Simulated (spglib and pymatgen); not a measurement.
Space group P4/mmm (No. 123); a = b = 4.106 Å, c = 6.572 Å, α = β = γ = 90.00°

```json
[
 {"atom": "Zr", "site": "1a", "symmetry": "4/mmm", "x": "0.0000", "y": "0.0000", "z": "0.0000"},
 {"atom": "Ga", "site": "4i", "symmetry": "2mm.", "x": "0.0000", "y": "0.5000", "z": "0.3054"},
 {"atom": "Ga", "site": "1c", "symmetry": "4/mmm", "x": "0.5000", "y": "0.5000", "z": "0.0000"},
 {"atom": "Co", "site": "1b", "symmetry": "4/mmm", "x": "0.0000", "y": "0.0000", "z": "0.5000"}
]
```

Q: Expand the sites to the full conventional cell.

A: 7 atoms, in fractional coordinates:

```tsv
atom	x	y	z
Zr	0.0000	0.0000	0.0000
Ga	0.0000	0.5000	0.3054
Ga	0.0000	0.5000	0.6946
Ga	0.5000	0.0000	0.3054
Ga	0.5000	0.0000	0.6946
Ga	0.5000	0.5000	0.0000
Co	0.0000	0.0000	0.5000
```

Structure: Materials Project mp-1025355, relaxed with DFT. Analysis: spglib and pymatgen, 0.01 Å.
